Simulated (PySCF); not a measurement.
Gas-phase reaction: 2 AlCH3 + 3 H = 2 AlH3 + C2H3 (vinyl)

Method: PySCF energies (xtb for GFN2) plus ideal-gas RRHO corrections (1 bar). † marks an energy on the PBE0/def2-TZVP geometry and frequencies; other levels use their own. 6-31G* has spherical d functions here. Open shells (unrestricted): H (multiplicity 2), C2H3 (vinyl) (multiplicity 2); the rest are closed-shell singlets. GFN2 has no spin-polarisation term. B3LYP is the form with VWN-RPA correlation. AlCH3, AlH3: computed as isolated molecules; such fragments, hydroxides, amides, oligomers or adducts are transient or little studied in the gas.

ωB97X-V/def2-TZVP† gives ΔH°(298 K) = -474 kJ.

Q: What do PBE0/def2-SVP†, B3LYP/6-31G*, GFN2-xTB give?

A: PBE0/def2-SVP†: -430 kJ; B3LYP/6-31G*: -471 kJ; GFN2-xTB: -975 kJ. For scale, ΔH°(298 K) is -474 kJ at this level, -447 kJ at ωB97M-V/def2-TZVP†, and runs from -975 to -413 kJ over the 14 levels computed.
